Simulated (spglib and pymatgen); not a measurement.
Sr2TbRuO6 structure problem

An unreduced description of a crystal follows.

```cif
data_O12Ru2Sr4Tb2
_chemical_formula_sum 'O12 Ru2 Sr4 Tb2'
_space_group_name_H-M_alt 'P 1'
_space_group_IT_number 1
_cell_length_a 10.15475
_cell_length_b 11.67535
_cell_length_c 8.26701
_cell_angle_alpha 45.220
_cell_angle_beta 144.499
_cell_angle_gamma 150.084
loop_
_space_group_symop_operation_xyz
  'x, y, z'
loop_
_atom_site_label
_atom_site_type_symbol
_atom_site_fract_x
_atom_site_fract_y
_atom_site_fract_z
_atom_site_occupancy
O1 O 0.80273 0.79293 0.63473 1
O2 O 0.67387 0.94499 0.04727 1
O3 O 0.66951 0.91040 0.65969 1
O4 O 0.21537 0.98649 0.12675 1
O5 O 0.81979 0.48649 0.73117 1
O6 O 0.28019 0.02108 0.57479 1
O7 O 0.69093 0.63855 0.14371 1
O8 O 0.27829 0.44499 0.65169 1
O9 O 0.64835 0.13855 0.10113 1
O10 O 0.82415 0.52108 0.11875 1
O11 O 0.21347 0.41040 0.20365 1
O12 O 0.84531 0.29293 0.67731 1
Ru1 Ru 0.74683 0.21574 0.88922 1
Ru2 Ru 0.74683 0.71574 0.88922 1
Sr1 Sr 0.19936 0.20660 0.10150 1
Sr2 Sr 0.27602 0.70660 0.17816 1
Sr3 Sr 0.29430 0.22488 0.67694 1
Sr4 Sr 0.21764 0.72488 0.60028 1
Tb1 Tb 0.74683 0.71574 0.38922 1
Tb2 Tb 0.74683 0.21574 0.38922 1
```

What is the symmetry of this crystal? Give space group, standard cell and sites.

Monoclinic, point group 2/m, Pearson symbol mP20; the primitive cell holds 20 atoms. Sites, in one of the equivalent choices of origin:

Space group P2₁/c (No. 14); a = 5.8229 Å, b = 5.8971 Å, c = 10.0766 Å, α = 90.00°, β = 124.88°, γ = 90.00°

| atom | site | symmetry | x | y | z |
|---|---|---|---|---|---|
| Sr | 4e | 1 | 0.2402 | 0.5383 | 0.2494 |
| Tb | 2d | -1 | 0.5000 | 0.0000 | 0.5000 |
| Ru | 2a | -1 | 0.0000 | 0.0000 | 0.0000 |
| O | 4e | 1 | 0.2310 | 0.3022 | 0.4603 |
| O | 4e | 1 | 0.8478 | 0.2720 | 0.0424 |
| O | 4e | 1 | 0.6896 | 0.4787 | 0.2668 |

Structure: Materials Project mp-6068, relaxed with DFT. Worked out with spglib and pymatgen to 0.01 Å.
